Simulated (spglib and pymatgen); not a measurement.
Film: Zr(FeSi)2, I4/mmm (No. 139), a = b = 3.8438 Å, c = 9.1691 Å, α = β = γ = 90.00°.

Substrate: ZnO, P6₃mc (No. 186), a = b = 3.2373 Å, c = 5.2221 Å, α = β = 90.00°, γ = 120.00°; face (110).

Problem. Find a small coincidence cell for low-index faces of Zr(FeSi)2 on ZnO (110), and its misfit.

Solution. This is not unique; one that fits is lattice matching after Zur and McGill, cells up to 250 Å², about 3 % in length and 1 % in angle, strain as put on the film; geometry alone, chemistry at the interface ignored.

```
film face  film meshes  substrate meshes  area (Å²)  side 1 (Å)  side 2 (Å)  angle (°)  strain 1 (%)  strain 2 (%)
---------  -----------  ----------------  ---------  ----------  ----------  ---------  ------------  ------------
(001)               12                 6      175.7       11.21       15.67       90.0          -2.7          +1.9
(100)             none                 –          –           –           –          –             –             –
(110)             none                 –          –           –           –          –             –             –
(101)                8                 5      146.4        5.22       28.04       90.0          -2.0          -2.3
```

ZnO: The structure is the DFT-relaxed one (GGA, GGA+U or r2SCAN) of Materials Project entry mp-2133.

The structure is the DFT-relaxed one (GGA, GGA+U or r2SCAN) of Materials Project entry mp-569247. Analysis: spglib and pymatgen, 0.01 Å.
